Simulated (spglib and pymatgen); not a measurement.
```cif
data_Eu12O28Os4
_chemical_formula_sum 'Eu12 Os4 O28'
_space_group_name_H-M_alt 'Cmcm'
_space_group_IT_number 63
_space_group_name_Hall '-C 2c 2'
_cell_length_a 10.84738
_cell_length_b 7.34790
_cell_length_c 7.53518
_cell_angle_alpha 90.000
_cell_angle_beta 90.000
_cell_angle_gamma 90.000
loop_
_space_group_symop_operation_xyz
  'x, y, z'
  '-x, -y, -z'
  '-x, -y, z+1/2'
  'x, y, -z+1/2'
  'x, -y, -z'
  '-x, y, z'
  '-x, y, -z+1/2'
  'x, -y, z+1/2'
  'x+1/2, y+1/2, z'
  '-x+1/2, -y+1/2, -z'
  '-x+1/2, -y+1/2, z+1/2'
  'x+1/2, y+1/2, -z+1/2'
  'x+1/2, -y+1/2, -z'
  '-x+1/2, y+1/2, z'
  '-x+1/2, y+1/2, -z+1/2'
  'x+1/2, -y+1/2, z+1/2'
loop_
_atom_site_label
_atom_site_type_symbol
_atom_site_symmetry_multiplicity
_atom_site_Wyckoff_symbol
_atom_site_fract_x
_atom_site_fract_y
_atom_site_fract_z
_atom_site_occupancy
Eu1 Eu 4 a 0.00000 0.00000 0.00000 1
Eu2 Eu 8 g 0.22723 0.29980 0.25000 1
Os1 Os 4 b 0.00000 0.50000 0.00000 1
O1 O 4 c 0.00000 0.41610 0.25000 1
O2 O 8 g 0.13230 0.02725 0.25000 1
O3 O 16 h 0.37566 0.18236 0.04004 1
```

Problem. Do the factor-group analysis of the Γ-point phonons.

Solution. Point group mmm, 22 atoms in the primitive cell, 66 modes. Γ = 8Ag + 8B1g + 5B2g + 6B3g + 7Au + 10B1u + 12B2u + 10B3u. Acoustic: B1u + B2u + B3u. IR active: 9B1u + 11B2u + 9B3u. Raman active: 8Ag + 8B1g + 5B2g + 6B3g. Silent: 7Au. (Labels as in phonopy's character tables, standard setting.)

Problem. State what symmetry allows for the dielectric, piezoelectric and elastic tensors.

Solution. 
* **Point group**: mmm
* **Centre of inversion**: yes
* **Chiral (Sohncke) group**: no
* **Spontaneous polarisation**: forbidden
* **Dielectric tensor**: 3 independent; non-zero ε11, ε22, ε33
* **Piezoelectric tensor**: all zero
* **Elastic tensor**: 9 independent; non-zero C11, C12, C13, C22, C23, C33, C44, C55, C66

(Cartesian frame: a along x, b in the xy plane; Voigt indices.)

Coordinates from mp-561983 of the Materials Project (computed, not measured). Analysis: spglib and pymatgen, 0.01 Å.
